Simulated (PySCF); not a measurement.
Gas-phase reaction: 5 C3H4 (allene) = 6 C2H2 (acetylene) + C3H8

Computed with PySCF and rigid-rotor harmonic-oscillator thermochemistry at 1 bar. The comparison is the NASA 1993 polynomial table, which mixes measured and estimated data. † marks an energy on the PBE0/def2-TZVP geometry and frequencies; other levels use their own. CCSD(T) freezes the core. 6-31G* has spherical d functions here. All species are closed-shell singlets. B3LYP is the form with VWN-RPA correlation. CCSD(T) isn't extrapolated to the basis-set limit; its ΔH°(298 K) is 340.7 kJ in def2-SVP and 321.8 kJ in def2-TZVPP. The harmonic model lacks anharmonicity and excited electronic states, which grow with temperature; levels with a mode under 35 cm⁻¹ are left out. Internal rotation in C3H8 is treated as a harmonic vibration of one conformer, which makes the entropy rough.

ΔH° and ΔS° at 298 K: table 310 kJ, 258 J/K; B3LYP/6-31G* 478 kJ, 268 J/K; CCSD(T)/def2-SVP† 341 kJ, 257 J/K; CCSD(T)/def2-TZVPP† 322 kJ, 257 J/K.

Task: With the heat capacities included, give log10 K at 600, 1000, 1200, 1600, 1800 K for each.

Result: 
```tsv
T (K)	table	B3LYP/6-31G*	CCSD(T)/def2-SVP†	CCSD(T)/def2-TZVPP†
600	-13.1	-27.2	-15.9	-14.2
1000	-2.0	-10.1	-3.6	-2.7
1200	0.8	-5.8	-0.6	0.2
1600	4.3	-0.4	3.2	3.9
1800	5.5	1.4	4.5	5.0
```
Ten kJ in ΔG° is worth 0.87 decades in K at 600 K and 0.29 at 1800 K. Holding ΔH° and ΔS° at their 298 K values would give 4.5 (table), 0.1 (B3LYP/6-31G*), 3.6 (CCSD(T)/def2-SVP†) at 1800 K.
